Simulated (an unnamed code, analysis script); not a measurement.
Entries from a set of simulations; values are calculated unless marked as measured.

```
! title: Collinear and non-collinear states of MnPd
! method: PBE, PAW set soft_1; spinors, patterns of moment directions started one by one (and 2 further levels or steps)
! program: the unnamed code and analysis script 1
! settings of one run: cutoff 420 eV, 11×11×7 k-mesh, Fermi-Dirac occupations, smearing width 0.05 eV, patterns started 6
! notes: Without spin–orbit coupling only the angles between moments count. Only the listed patterns were tried. In doubt: the program’s search for lower states was switched off, so a lower magnetic state than those reached may exist.
! lowest state found: coplanar compensated
! mean cosine between nearest magnetic neighbours there: -0.5
! net moment of the lowest state: 1.0e-4 μB a cell
! mean moment in the lowest state: 3.84 μB
CELL_PARAMETERS angstrom
2.87700 2.87700 0.00000
-2.87700 0.00000 -3.58500
-2.87700 2.87700 3.58500
ATOMIC_POSITIONS crystal
Mn 0.33333 0.66667 0.66667
Mn 0.00000 0.00000 0.00000
Mn 0.66667 0.33333 0.33333
Pd 0.66667 0.33333 0.83333
Pd 0.33333 0.66667 0.16667
Pd 0.00000 0.00000 0.50000
```

Measured cost of this study's runs, whether or not they are used above (unnamed code, MnPd, 6 atoms, cutoff 420 eV), on shared hosts:

| run | level | k-mesh | hardware | runs | wall time |
| --- | --- | --- | --- | --- | --- |
| SCF | PBE, spin-polarised | 6×6×4 | 2 threads of Arm Neoverse V2 | 1 | 21 s |
| SCF, from a saved state | PBE, spin-polarised | 11×11×7 | 4 threads of Arm Neoverse V2 | 1 | 29 s |
| SCF | PBE, noncollinear | 11×11×7 | 2 threads of Arm Neoverse V2 | 6 | 5.3 to 37 min each |

Each time is that of one step. Some steps read the files of earlier runs, which need not all be listed here.

[Logs and program files are shortened in this print: banners, set-up blocks, solver, clock and traceback lines can be left out without a mark of their own.]

[Logs are printed without paths, hosts, clocks, repeated set-up lines and the standing remarks that a program may print on its own settings, such as how far it seeks lower states.]

[Hosts, paths, dates, database ids (printed as entryN), source tags and the programs' standing remarks are cut or masked in the printed files.]
